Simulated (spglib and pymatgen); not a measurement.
This cell was written in a non-standard basis with a shifted origin.

```
Er2CoGe6
1.0
   -4.04786     0.00000     0.00000
    0.00000    -1.99172    10.70476
    4.04786     0.00000    21.40953
Co Er Ge
1 2 6
Direct
  0.45556   0.48925   0.16054
  0.73346   0.48925   0.93844
  0.39686   0.48925   0.60184
  0.12976   0.48925   0.83474
  0.77426   0.48925   0.47924
  0.01166   0.48925   0.71664
  0.01096   0.48925   0.21594
  0.12816   0.48925   0.33314
  0.34916   0.48925   0.05414
```

Problem. What is the symmetry of this crystal? Give space group, standard cell and sites.

Solution. Orthorhombic, point group mm2, Pearson symbol oS18; the primitive cell holds 9 atoms. Sites, in one of the equivalent choices of origin:

Space group Amm2 (No. 38); a = 4.0479 Å, b = 3.9834 Å, c = 21.4095 Å, α = β = γ = 90.00°

| atom | site | symmetry | x | y | z |
|---|---|---|---|---|---|
| Er | 2b | mm2 | 0.5000 | 0.5000 | 0.2721 |
| Er | 2b | mm2 | 0.5000 | 0.5000 | 0.6087 |
| Co | 2a | mm2 | 0.0000 | 0.0000 | 0.5500 |
| Ge | 2b | mm2 | 0.5000 | 0.5000 | 0.9946 |
| Ge | 2b | mm2 | 0.5000 | 0.5000 | 0.8774 |
| Ge | 2a | mm2 | 0.0000 | 0.0000 | 0.9939 |
| Ge | 2a | mm2 | 0.0000 | 0.0000 | 0.8758 |
| Ge | 2a | mm2 | 0.0000 | 0.0000 | 0.6564 |
| Ge | 2a | mm2 | 0.0000 | 0.0000 | 0.2313 |

Structure: Materials Project mp-1206398, relaxed with DFT. (spglib and pymatgen; tolerance 0.01 Å.)
